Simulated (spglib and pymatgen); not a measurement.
```cif
data_Cr4Er2Si4
_chemical_formula_sum 'Er2 Cr4 Si4'
_space_group_name_H-M_alt 'I4/mmm'
_space_group_IT_number 139
_space_group_name_Hall '-I 4 2'
_cell_length_a 4.01594
_cell_length_b 4.01594
_cell_length_c 10.57102
_cell_angle_alpha 90.000
_cell_angle_beta 90.000
_cell_angle_gamma 90.000
loop_
_atom_site_label
_atom_site_type_symbol
_atom_site_symmetry_multiplicity
_atom_site_Wyckoff_symbol
_atom_site_fract_x
_atom_site_fract_y
_atom_site_fract_z
_atom_site_occupancy
Er1 Er 2 a 0.00000 0.00000 0.00000 1
Cr1 Cr 4 d 0.00000 0.50000 0.25000 1
Si1 Si 4 e 0.00000 0.00000 0.38594 1
```

**Question.** Decompose the zone-centre vibrations into irreducible representations and say which are IR or Raman active.

**Answer.** Point group 4/mmm, 5 atoms in the primitive cell, 15 modes. Γ = A1g + B1g + 2Eg + 3A2u + 3Eu. Acoustic: A2u + Eu. IR active: 2A2u + 2Eu. Raman active: A1g + B1g + 2Eg. Silent: none. (Labels as in phonopy's character tables, standard setting.)

Structure: Materials Project mp-12082, relaxed with DFT. Worked out with spglib and pymatgen to 0.01 Å.
